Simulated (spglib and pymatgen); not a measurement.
```cif
data_Bi12Rh4
_chemical_formula_sum 'Bi12 Rh4'
_space_group_name_H-M_alt 'Pnma'
_space_group_IT_number 62
_space_group_name_Hall '-P 2ac 2n'
_cell_length_a 8.90072
_cell_length_b 4.28106
_cell_length_c 11.66227
_cell_angle_alpha 90.000
_cell_angle_beta 90.000
_cell_angle_gamma 90.000
loop_
_atom_site_label
_atom_site_type_symbol
_atom_site_symmetry_multiplicity
_atom_site_Wyckoff_symbol
_atom_site_fract_x
_atom_site_fract_y
_atom_site_fract_z
_atom_site_occupancy
Bi1 Bi 4 c 0.39800 0.25000 0.41014 1
Bi2 Bi 4 c 0.31039 0.25000 0.11538 1
Bi3 Bi 4 c 0.10423 0.75000 0.32704 1
Rh1 Rh 4 c 0.10276 0.25000 0.48076 1
```

**Question.** Compute the powder pattern for Cu Kα radiation (λ = 1.54184 Å).

**Answer.** Simulated powder pattern, Cu Kα, λ = 1.54184 Å (kinematic, ideal powder, no thermal factors, no anomalous dispersion; the 30 strongest lines at most, above 1 %, up to 2θ = 90°):

```
2θ (°)  d (Å)  I/Imax (%)          hkl
------  -----  ----------  -----------
12.51   7.075          24        (101)
15.19   5.831          13        (002)
27.73   3.218          41        (112)
28.94   3.085         100        (210)
29.96   2.983          12        (211)
30.53   2.928          41        (203)
30.66   2.916          22        (004)
31.08   2.878          84        (013)
31.10   2.875          11        (301)
32.70   2.738          60        (113)
33.90   2.644          69        (302)
37.69   2.387          30        (311)
39.96   2.256          16        (105)
40.54   2.225          20        (400)
42.22   2.141          51        (020)
42.67   2.119          68        (214)
43.82   2.066          17  (313)+(205)
52.99   1.728          19        (223)
54.44   1.686          18        (315)
55.21   1.664          35        (322)
58.33   1.582          43        (512)
59.22   1.560          22        (207)
59.54   1.553          16        (017)
59.97   1.543          13        (420)
66.02   1.415          19        (505)
75.38   1.261          22        (227)
76.71   1.242          11        (702)
77.50   1.232          12        (234)
81.55   1.180          21        (525)
89.64   1.094          14        (532)
```

The structure is the DFT-relaxed one (GGA, GGA+U or r2SCAN) of Materials Project entry mp-581990. Worked out with spglib and pymatgen to 0.01 Å.
